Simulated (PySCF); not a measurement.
Gas-phase reaction: 3 CH3SiH + 3 O → H3SiOCH3 + C2H6 + 2 SiO

Energies from PySCF, thermal terms from the rigid-rotor harmonic-oscillator model, ideal gas at 1 bar. † marks an energy on the PBE0/def2-TZVP geometry and frequencies; other levels use their own. Open shells (unrestricted): O (multiplicity 3); the rest are closed-shell singlets. Spin-orbit splitting is ignored; it lowers the true energy and changes the entropy of O. CH3SiH: computed as isolated molecules; such fragments, hydroxides, amides, oligomers or adducts are transient or little studied in the gas.

PBE/def2-TZVP† gives ΔH°(298 K) = -1940 kJ.

Task: What do PBE0/def2-TZVP, HF/def2-TZVP†, LDA/def2-TZVP† give?

Result: PBE0/def2-TZVP: -1823 kJ; HF/def2-TZVP†: -1199 kJ; LDA/def2-TZVP†: -2213 kJ. For scale, ΔH°(298 K) is -1940 kJ at this level, -1874 kJ at ωB97M-V/def2-TZVP†, and runs from -3123 to -1129 kJ over the 20 levels computed.
